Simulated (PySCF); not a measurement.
Gas-phase reaction: Ge2O2 + 4 I2 → 2 GeI4 + 2 O

Energies from PySCF (xtb for GFN2), thermal terms from the rigid-rotor harmonic-oscillator model, ideal gas at 1 bar. † marks an energy on the PBE0/def2-TZVP geometry and frequencies; other levels use their own. Open shells (unrestricted): O (multiplicity 3); the rest are closed-shell singlets. GFN2 has no spin-polarisation term. Spin-orbit splitting is ignored; it lowers the true energy and changes the entropy of O. B3LYP is the form with VWN-RPA correlation. I: scalar-relativistic def2 core potential, no spin-orbit coupling. Ge: all electrons, no relativistic terms. Ge2O2: computed as isolated molecules; such fragments, hydroxides, amides, oligomers or adducts are transient or little studied in the gas.

```json
[
 {"level": "B3LYP/def2-TZVP†", "ΔH°(298 K), kJ": "[?]"},
 {"level": "GFN2-xTB", "ΔH°(298 K), kJ": "1156"},
 {"level": "PBE0/def2-QZVP†", "ΔH°(298 K), kJ": "334"},
 {"level": "PBE0/def2-SVP†", "ΔH°(298 K), kJ": "264"},
 {"level": "PBE0/def2-TZVP", "ΔH°(298 K), kJ": "[?]"},
 {"level": "ωB97X-V/def2-TZVP†", "ΔH°(298 K), kJ": "[?]"}
]
```

### Question
Some entries are withheld; supply them.

### Answer

- B3LYP/def2-TZVP†, ΔH°(298 K), kJ: 417
- PBE0/def2-TZVP, ΔH°(298 K), kJ: 316
- ωB97X-V/def2-TZVP†, ΔH°(298 K), kJ: 331
